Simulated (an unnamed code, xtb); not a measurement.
One start, two levels: [Ga(Me)2(NH3)]+, start shape: T-shaped, trans C/N.

```xyz
13

Ga     0.0140    -0.5723     0.4273
C     -0.0935     0.9261    -0.9480
H      0.8739     1.4279    -1.0125
H     -0.8571     1.6492    -0.6552
H     -0.3530     0.5059    -1.9226
C     -0.6150    -1.9056    -0.9761
H      0.1629    -2.0325    -1.7302
H     -1.5263    -1.5361    -1.4506
H     -0.8313    -2.8683    -0.5059
N      0.7151     0.9137     1.9914
H      1.5333     0.5741     2.5017
H     -0.0040     1.1039     2.6929
H      0.9810     1.8140     1.5878
```
Charge +1, spin multiplicity 1.

With GFN2-xTB (xtb) the first stationary point (very flat minimum (lowest mode 12 cm⁻¹; its symmetry is not resolved)) lies 30.4 kcal/mol below the start; the intended bonds are there, in a shape that is T-shaped, trans C/C; point group C1.

Problem. What does B3LYP (VWN5)/def2-TZVP, restricted in the unnamed code give from the same start?

Solution. The same connectivity: the first stationary point (very flat minimum (lowest mode 17 cm⁻¹; its symmetry is not resolved)) lies 50.3 kcal/mol below the start; the intended bonds are there, in a shape that is planar with angles of 105°, 105° and 150°; point group C1.
Bond lengths (Å): Ga1–C2 1.946, Ga1–C6 1.946, Ga1–N10 2.145, C2–H3 1.092, C2–H4 1.092, C2–H5 1.089, C6–H7 1.092, C6–H8 1.089, C6–H9 1.092, N10–H11 1.020, N10–H12 1.021, N10–H13 1.019; angles (°): C2–Ga1–C6 149.8, C2–Ga1–N10 105.2, C6–Ga1–N10 105.0, Ga1–C2–H3 110.0, Ga1–C2–H4 110.2, Ga1–C2–H5 110.5, H3–C2–H4 108.4, H3–C2–H5 108.8, H4–C2–H5 108.9, Ga1–C6–H7 110.0, Ga1–C6–H8 110.4, Ga1–C6–H9 110.3, H7–C6–H8 108.8, H7–C6–H9 108.3 (the first ones only).  Bonds are judged by distance (1.2 times the sum of covalent radii, 1.32 for bridging hydrogen, 1.5 where pieces are held stiffly; atoms across a flat four-ring of two O, N, S or halogen bridges, and doubly bridged s-block atoms, are not joined).
